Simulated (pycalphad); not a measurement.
An equivalent pycalphad script:

```python
from pycalphad import Database, equilibrium, calculate, variables as v
import numpy as np
db = Database('COST507.tdb')
comps = ['TI', 'MO', 'VA']
phases = ['BCC_A2', 'HCP_A3', 'LIQUID']
eq = equilibrium(db, comps, phases, {v.X('MO'): 0.0848, v.T: np.arange(2850, 499, -75), v.P: 101325, v.N: 1}, output=['HM', 'SM'])
```

Computed with pycalphad from the COST 507 light-alloy database (1999), at 1 atm. The data set is of 1999 and partly superseded. Amounts are mole fractions of atoms. Diffusion is slow at the low end, where real alloys seldom reach equilibrium.

Results at three of the temperatures:

```
T = 2250.00 K, P = 101325 Pa, N = 1 mol of atoms
G = -155220 J/mol, H = 84988 J/mol, S = 106.76 J/(mol K)  (SER reference)
chemical potentials (J/mol): Ti -153340, Mo -175512
phase             fraction      x(Ti)      x(Mo)
LIQUID              1.0000     0.9152     0.0848
```

```
T = 1950.00 K, P = 101325 Pa, N = 1 mol of atoms
G = -124526 J/mol, H = 55804 J/mol, S = 92.48 J/(mol K)  (SER reference)
chemical potentials (J/mol): Ti -122483, Mo -146579
phase             fraction      x(Ti)      x(Mo)
BCC_A2              1.0000     0.9152     0.0848
```

```
T = 1725.00 K, P = 101325 Pa, N = 1 mol of atoms
G = -104213 J/mol, H = 47683 J/mol, S = 88.06 J/(mol K)  (SER reference)
chemical potentials (J/mol): Ti -102361, Mo -124203
phase             fraction      x(Ti)      x(Mo)
BCC_A2              1.0000     0.9152     0.0848
```

Changes of the phase set, refined by bisection:

```
T (°C)     phases above     phases below
------  ---------------  ---------------
1737.8           LIQUID  BCC_A2 + LIQUID
1715.6  BCC_A2 + LIQUID           BCC_A2
718.8            BCC_A2  BCC_A2 + HCP_A3
```

BCC_A2 is bcc; HCP_A3 is hcp.
